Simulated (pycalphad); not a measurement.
Phase fractions of Zn-23.3Sn (at.%)

CALPHAD calculation (pycalphad, COST 507 light-alloy database (1999)), 1 atm. These are 1990s assessments: newer ones move some temperatures and phases. Phase fractions are per mole of atoms.

| T (°C) | liquid | hcp (Zn) | bct (Sn) |
|---|---|---|---|
| 377 | 1.000 | - | - |
| 352 | 0.566 | 0.434 | - |
| 327 | 0.435 | 0.565 | - |
| 302 | 0.373 | 0.627 | - |
| 277 | 0.333 | 0.667 | - |
| 252 | 0.306 | 0.694 | - |
| 227 | 0.286 | 0.714 | - |
| 202 | 0.271 | 0.729 | - |
| 177 | - | 0.766 | 0.234 |
| 152 | - | 0.766 | 0.234 |
| 127 | - | 0.766 | 0.234 |
| 102 | - | 0.766 | 0.234 |
| 77 | - | 0.766 | 0.234 |
| 52 | - | 0.767 | 0.233 |
| 27 | - | 0.767 | 0.233 |
